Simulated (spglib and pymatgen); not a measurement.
Total pair distribution g(r) of the ideal crystal, all pairs weighted alike, broadened by a Gaussian of σ = 0.08 Å:

(r (Å), g(r)): (2.9, 0.00); (3.0, 0.09); (3.1, 1.71); (3.2, 7.00); (3.3, 6.01); (3.4, 1.08); (3.5, 0.09); (3.6, 0.91); (3.7, 3.87); (3.8, 3.45); (3.9, 0.65); (4.0, 0.03); (4.1, 0.00); (4.2, 0.00); (4.3, 0.00); (4.4, 0.00); (4.5, 0.00); (4.6, 0.00); (4.7, 0.00); (4.8, 0.00); (4.9, 0.00); (5.0, 0.00); (5.1, 0.23); (5.2, 2.20); (5.3, 4.45); (5.4, 1.90); (5.5, 0.17); (5.6, 0.00); (5.7, 0.00); (5.8, 0.00); (5.9, 0.00); (6.0, 0.21)

Pick the candidate that matches the pair distribution.
A. Mg3Cd, Imm2 (No. 44), a = 3.1936 Å, b = 10.0633 Å, c = 5.3801 Å, α = β = γ = 90.00°
B. MgS, P6₃mc (No. 186), a = b = 4.0346 Å, c = 6.4323 Å, α = β = 90.00°, γ = 120.00°
C. EuMg3, Fm-3m (No. 225), a = b = c = 7.4921 Å, α = β = γ = 90.00°
D. MgAl3, I4/mmm (No. 139), a = b = 4.0909 Å, c = 8.2408 Å, α = β = γ = 90.00°

C, EuMg3, Fm-3m (No. 225), a = b = c = 7.4921 Å, α = β = γ = 90.00°

Other candidates: Mg3Cd, DFT-relaxed, Materials Project mp-1039426; MgS, DFT-relaxed, Materials Project mp-1185942; MgAl3, DFT-relaxed, Materials Project mp-1038916.

Structure: Materials Project mp-1184300, relaxed with DFT. (spglib and pymatgen; tolerance 0.01 Å.)
